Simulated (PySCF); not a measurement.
C3H12BN, charge +1, doublet, at a GFN2-xTB geometry (a state made from the parent by changing its charge; the spin is typed, not shown lowest); R2SCAN/3-21G run with PySCF.

The PySCF input:
```python
from pyscf import gto, scf, dft

mol = gto.Mole()
mol.atom = '''
    B     0.70004647    0.99439565    1.02337154
    H     1.86700415    1.18348846    0.76635640
    H     0.55226165    2.15138422    0.70188544
    H     0.46951463    0.71989520    2.13914012
    C     0.31466106    0.35519733   -1.38744051
    N     0.01122921    0.01634462    0.01487759
    C    -1.45051649    0.07208607    0.20929031
    C     0.47675566   -1.35856880    0.27968277
    H    -0.17683315   -0.34411200   -2.06437442
    H     1.38710755    0.30839832   -1.56725986
    H    -0.03416762    1.35937788   -1.62110487
    H    -1.70734277   -0.20763440    1.22876346
    H    -1.95014737   -0.61320470   -0.47662127
    H    -1.81962191    1.07901953    0.02296946
    H    -0.00103253   -2.05884750   -0.40669724
    H     1.55517643   -1.42572537    0.14773087
    H     0.23384289   -1.65071778    1.29901574
'''
mol.basis = '3-21g'
mol.charge = 1
mol.spin = 1
mol.verbose = 4
mol.build()

mf = dft.UKS(mol)
mf.xc = 'r2scan'
mf.kernel()
mf.analyze()
```

What the program printed (banner, timings and long lists left out):

```
PySCF version 2.14.0

[INPUT] verbose = 4
[INPUT] num. atoms = 17
[INPUT] num. electrons = 41
[INPUT] charge = 1
[INPUT] spin (= nelec alpha-beta = 2S) = 1
[INPUT] symmetry False subgroup None
[INPUT] Mole.unit = angstrom
[INPUT] Symbol           X                Y                Z      unit          X                Y                Z       unit  Magmom
[...]
nuclear repulsion = 203.324796202613
number of shells = 49
number of NR pGTOs = 111
number of NR cGTOs = 69
basis = 3-21g
ecp = {}

******** <class 'pyscf.dft.uks.UKS'> ********
method = UKS
initial guess = minao
damping factor = 0
level_shift factor = 0
DIIS = <class 'pyscf.scf.diis.CDIIS'>
diis_start_cycle = 1
diis_space = 8
diis_damp = 0
SCF conv_tol = 1e-09
SCF conv_tol_grad = None
SCF max_cycles = 50
direct_scf = True
direct_scf_tol = 1e-13
number electrons alpha = 21  beta = 20
XC library pyscf.dft.libxc version 7.1.2
    S. Lehtola, C. Steigemann, M. J. T. Oliveira, and M. A. L. Marques,  SoftwareX 7, 1–5 (2018)
XC functionals = r2scan
    J. W. Furness, A. D. Kaplan, J. Ning, J. P. Perdew, and J. Sun,  J. Phys. Chem. Lett. 11, 8208–8215 (2020)
    J. W. Furness, A. D. Kaplan, J. Ning, J. P. Perdew, and J. Sun,  J. Phys. Chem. Lett. 11, 9248–9248 (2020)
    J. W. Furness, A. D. Kaplan, J. Ning, J. P. Perdew, and J. Sun,  J. Phys. Chem. Lett. 11, 8208–8215 (2020)
    J. W. Furness, A. D. Kaplan, J. Ning, J. P. Perdew, and J. Sun,  J. Phys. Chem. Lett. 11, 9248–9248 (2020)
radial grids:
    Treutler-Ahlrichs [JCP 102, 346 (1995); DOI:10.1063/1.469408] (M4) radial grids

becke partition: Becke, JCP 88, 2547 (1988); DOI:10.1063/1.454033
pruning grids: <function nwchem_prune>
grids dens level: 3
symmetrized grids: False
atomic radii adjust function: <function treutler_atomic_radii_adjust>
small_rho_cutoff = 0
Set gradient conv threshold to 3.16228e-05
tot grids = 188000
init E= -199.896809576812

cycle= 1 E= -199.550645962332  delta_E= 0.346  |g|= 0.235  |ddm|=  2.4
cycle= 2 E= -199.527702417998  delta_E= 0.0229  |g|= 0.359  |ddm|= 0.588
cycle= 3 E= -199.580253720086  delta_E= -0.0526  |g|= 0.0272  |ddm|= 0.292
cycle= 4 E= -199.58060787273  delta_E= -0.000354  |g|= 0.0133  |ddm|= 0.0509
cycle= 5 E= -199.580699986873  delta_E= -9.21e-05  |g|= 0.00422  |ddm|= 0.0202
cycle= 6 E= -199.58071071856  delta_E= -1.07e-05  |g|= 0.000976  |ddm|= 0.00637
cycle= 7 E= -199.580711350797  delta_E= -6.32e-07  |g|= 0.000292  |ddm|= 0.00178
cycle= 8 E= -199.580711409813  delta_E= -5.9e-08  |g|= 7.01e-05  |ddm|= 0.000483
cycle= 9 E= -199.580711413465  delta_E= -3.65e-09  |g|= 2.11e-05  |ddm|= 0.000135
cycle= 10 E= -199.580711413695  delta_E= -2.3e-10  |g|= 1.07e-05  |ddm|= 3.16e-05
Extra cycle  E= -199.580711413696  delta_E= -1.08e-12  |g|= 1.2e-05  |ddm|= 2.2e-05
converged SCF energy = -199.580711413696  <S^2> = 0.75429098  2S+1 = 2.0042864
**** SCF Summaries ****
Total Energy =                        -199.580711413696406
Nuclear Repulsion Energy =             203.324796202613243
One-electron Energy =                 -660.411183412295259
Two-electron Energy =                  257.505675795985610
Two-electron Coulomb Energy =          288.732812593709866
DFT Exchange-Correlation Energy =      -31.227136797724249
**** MO energy ****
                             alpha | beta                alpha | beta
[...]
To work with the spin densities directly, `use mulliken_meta_spin()` only printing them here.

 ** Mulliken spin pop alpha/beta on meta-lowdin orthogonal AOs **
 ** Mulliken Spin Density (per AO)  **
spin_pop of  0 B 1s       -0.00003
spin_pop of  0 B 2s        0.00334
spin_pop of  0 B 3s        0.00029
spin_pop of  0 B 2px       0.27477
spin_pop of  0 B 2py       0.13221
spin_pop of  0 B 2pz       0.00420
spin_pop of  0 B 3px       0.00333
spin_pop of  0 B 3py       0.00276
spin_pop of  0 B 3pz      -0.00030
spin_pop of  1 H 1s        0.28319
spin_pop of  1 H 2s        0.00201
spin_pop of  2 H 1s        0.27381
spin_pop of  2 H 2s        0.00190
spin_pop of  3 H 1s       -0.01905
spin_pop of  3 H 2s        0.00067
spin_pop of  4 C 1s       -0.00000
spin_pop of  4 C 2s        0.00011
spin_pop of  4 C 3s        0.00001
spin_pop of  4 C 2px       0.00197
spin_pop of  4 C 2py       0.00118
spin_pop of  4 C 2pz       0.00034
spin_pop of  4 C 3px       0.00000
spin_pop of  4 C 3py       0.00001
spin_pop of  4 C 3pz       0.00004
spin_pop of  5 N 1s        0.00000
spin_pop of  5 N 2s       -0.00127
spin_pop of  5 N 3s        0.00001
spin_pop of  5 N 2px       0.00161
spin_pop of  5 N 2py      -0.00079
spin_pop of  5 N 2pz      -0.00330
spin_pop of  5 N 3px       0.00001
spin_pop of  5 N 3py       0.00002
spin_pop of  5 N 3pz       0.00000
spin_pop of  6 C 1s       -0.00000
spin_pop of  6 C 2s        0.00152
spin_pop of  6 C 3s        0.00002
spin_pop of  6 C 2px       0.00632
spin_pop of  6 C 2py       0.00427
spin_pop of  6 C 2pz       0.00091
spin_pop of  6 C 3px       0.00006
spin_pop of  6 C 3py       0.00005
spin_pop of  6 C 3pz       0.00002
spin_pop of  7 C 1s       -0.00000
spin_pop of  7 C 2s        0.00144
spin_pop of  7 C 3s        0.00002
spin_pop of  7 C 2px       0.00154
spin_pop of  7 C 2py       0.00958
spin_pop of  7 C 2pz       0.00063
spin_pop of  7 C 3px       0.00002
spin_pop of  7 C 3py       0.00008
spin_pop of  7 C 3pz       0.00002
spin_pop of  8 H 1s       -0.00082
spin_pop of  8 H 2s        0.00001
spin_pop of  9 H 1s       -0.00041
spin_pop of  9 H 2s        0.00003
spin_pop of  10 H 1s       -0.00041
spin_pop of  10 H 2s        0.00003
spin_pop of  11 H 1s       -0.00010
spin_pop of  11 H 2s        0.00002
spin_pop of  12 H 1s        0.00635
spin_pop of  12 H 2s        0.00008
spin_pop of  13 H 1s       -0.00058
spin_pop of  13 H 2s        0.00011
spin_pop of  14 H 1s        0.00658
spin_pop of  14 H 2s        0.00008
spin_pop of  15 H 1s       -0.00056
spin_pop of  15 H 2s        0.00011
spin_pop of  16 H 1s       -0.00008
spin_pop of  16 H 2s        0.00002
 ** Mulliken Spin Density (per atom)  **
spin density of  0 B =      0.42057
spin density of  1 H =      0.28520
spin density of  2 H =      0.27571
spin density of  3 H =     -0.01838
spin density of  4 C =      0.00366
spin density of  5 N =     -0.00369
spin density of  6 C =      0.01317
spin density of  7 C =      0.01333
spin density of  8 H =     -0.00081
spin density of  9 H =     -0.00038
spin density of  10 H =     -0.00038
spin density of  11 H =     -0.00008
spin density of  12 H =      0.00642
spin density of  13 H =     -0.00048
spin density of  14 H =      0.00666
spin density of  15 H =     -0.00045
spin density of  16 H =     -0.00007
 ** Mulliken pop alpha/beta on meta-lowdin orthogonal AOs **
 ** Mulliken pop       alpha | beta **
In total            21.00000 | 20.00000
 ** Mulliken atomic charges   ( Nelec_alpha | Nelec_beta ) **
charge of  0B =     -0.12691  (     2.77374      2.35317 )
charge of  1H =      0.19995  (     0.54263      0.25743 )
charge of  2H =      0.19484  (     0.54043      0.26473 )
charge of  3H =      0.05060  (     0.46551      0.48389 )
charge of  4C =     -0.20320  (     3.10343      3.09977 )
charge of  5N =     -0.00398  (     3.50014      3.50383 )
charge of  6C =     -0.19590  (     3.10454      3.09137 )
charge of  7C =     -0.19574  (     3.10454      3.09121 )
charge of  8H =      0.13994  (     0.42962      0.43043 )
charge of  9H =      0.13785  (     0.43089      0.43127 )
charge of  10H =      0.13800  (     0.43081      0.43119 )
charge of  11H =      0.14765  (     0.42614      0.42622 )
charge of  12H =      0.14428  (     0.43107      0.42465 )
charge of  13H =      0.14045  (     0.42954      0.43001 )
charge of  14H =      0.14417  (     0.43125      0.42459 )
charge of  15H =      0.14033  (     0.42961      0.43006 )
charge of  16H =      0.14768  (     0.42612      0.42619 )

WARN: System has nonzero charge 1; the dipole moment is origin-dependent.
Location of origin: [0. 0. 0.]

Dipole moment(X, Y, Z, Debye):  0.57804,  0.74995, -0.33724
```
